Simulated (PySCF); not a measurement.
Gas-phase reaction: GeSe + 6 F → SeF4 + GeF2

Computed with PySCF and rigid-rotor harmonic-oscillator thermochemistry at 1 bar. † marks an energy on the PBE0/def2-TZVP geometry and frequencies; other levels use their own. CCSD(T) freezes the core. 6-31G* has spherical d functions here. Open shells (unrestricted): F (multiplicity 2, electronic degeneracy 6); the rest are closed-shell singlets. Spin-orbit splitting is ignored; it lowers the true energy and changes the entropy of F. B3LYP is the form with VWN-RPA correlation. Ge, Se: all electrons, no relativistic terms. CCSD(T) isn't extrapolated to the basis-set limit; its ΔH°(298 K) is -1622.8 kJ in def2-SVP and -1825.4 kJ in def2-TZVPP. The harmonic model lacks anharmonicity and excited electronic states, which grow with temperature; levels with a mode under 35 cm⁻¹ are left out.

| level | ΔE electronic, kJ | ΔH°(298 K), kJ | ΔS°(298 K), J/K | ΔG°(1200 K), kJ |
|---|---|---|---|---|
| B3LYP/def2-TZVP† | -1897 | -1882 | -627 | -1120 |
| CCSD(T)/def2-SVP† | -1637 | -1623 | -627 | -860 |
| HF/6-31G* | -962 | -945 | -633 | -172 |
| HF/def2-TZVP† | -1053 | -1039 | -627 | -276 |
| LDA/def2-TZVP† | -2513 | -2498 | -627 | -1736 |
ΔH° is lowest at LDA/def2-TZVP† and highest at HF/6-31G*. No reference value is set beside these.
